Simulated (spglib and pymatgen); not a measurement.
An unreduced description of a crystal follows.

```xyz
10
Lattice="4.7875 5.8126 -1.5308 4.8377 -3.7054 1.0601 2.4624 1.1588 -7.1864" Properties=species:S:1:pos:R:3 pbc="T T T"
Cs     6.0362     0.1941    -0.1144
Cs     3.6631     0.8818    -4.9251
Se     9.5788     3.6250    -4.3940
Se     4.8798     3.2851    -2.1825
Se     7.3203     0.8828    -3.6719
Se     6.0415     3.8318    -5.5727
Se     2.3509     0.2147    -1.3739
Se     8.4172     3.0783    -1.0037
Ta     7.0153     3.6190    -3.3351
Ta     9.4342     1.7663    -2.8050
```

**Question.** Determine the space group and list the independent atoms.

**Answer.** Hexagonal, point group 6mm, Pearson symbol hP10; the primitive cell holds 10 atoms. Sites, in one of the equivalent choices of origin:

Space group P6₃mc (No. 186); a = b = 7.684 Å, c = 6.185 Å, α = β = 90.00°, γ = 120.00°

```
atom  site  symmetry       x       y       z
----  ----  --------  ------  ------  ------
Cs      2b       3m.  0.3333  0.6667  0.2523
Ta      2a       3m.  0.0000  0.0000  0.4551
Se      6c       .m.  0.3145  0.1573  0.2493
```

Structure: Materials Project mp-1225880, relaxed with DFT. (spglib and pymatgen; tolerance 0.01 Å.)
